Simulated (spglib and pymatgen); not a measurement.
Space group Pnma (No. 62); a = 12.2101 Å, b = 4.3785 Å, c = 12.0003 Å, α = 90.00°, β = 90.00°, γ = 90.00°

| atom | site | symmetry | x | y | z |
|---|---|---|---|---|---|
| Sm | 4c | .m. | 0.0165 | 0.2500 | 0.8121 |
| Sm | 4c | .m. | 0.1958 | 0.2500 | 0.5017 |
| Te | 4c | .m. | 0.4571 | 0.2500 | 0.1241 |
| Te | 4c | .m. | 0.1181 | 0.2500 | 0.0562 |
| Te | 4c | .m. | 0.2247 | 0.7500 | 0.3043 |

Q: How many optical modes are there at Γ, of which symmetry, and which show in IR and Raman spectra?

A: Point group mmm, 20 atoms in the primitive cell, 60 modes. Γ = 10Ag + 5B1g + 10B2g + 5B3g + 5Au + 10B1u + 5B2u + 10B3u. Acoustic: B1u + B2u + B3u. IR active: 9B1u + 4B2u + 9B3u. Raman active: 10Ag + 5B1g + 10B2g + 5B3g. Silent: 5Au. (Labels as in phonopy's character tables, standard setting.)

Structure: Materials Project mp-1106376, relaxed with DFT. (spglib and pymatgen; tolerance 0.01 Å.)
